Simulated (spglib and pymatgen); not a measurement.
**Tb(FeB)2: a form to analyse**

A powder of Tb(FeB)2 is tetragonal.

Simulated powder pattern, Cu Kα, λ = 1.54184 Å (kinematic, ideal powder, no thermal factors, no anomalous dispersion; the 18 strongest lines at most, above 1 %, up to 2θ = 90°):

```tsv
2θ (°)	I/Imax (%)
27.26	84
35.84	33
36.72	2.9
37.42	51
41.04	100
52.78	17
52.91	26
60.52	19
65.56	22
66.59	18
67.95	22
71.29	5.6
75.97	4.2
78.00	11
78.10	7.8
84.54	3.8
89.03	9.5
89.97	4.3
```

### Question
What lattice and cell parameters give these lines?

### Answer
Centring I, a = b = 3.461 Å, c = 10.021 Å, α = β = γ = 90.00°. Lines: 27.26° (101), 35.84° (004), 36.72° (110), 37.42° (103), 41.04° (112), 52.78° (105), 52.91° (200), 60.52° (211), 65.56° (204), 66.59° (213), 67.95° (116), 71.29° (107), 75.97° (008), 78.00° (215), 78.10° (220), 84.54° (301), 89.03° (224), 89.97° (303). The structure behind the pattern has space group I4/mmm (No. 139); the lines alone need not fix it.

Structure: Materials Project mp-12075, relaxed with DFT. Analysis: spglib and pymatgen, 0.01 Å.
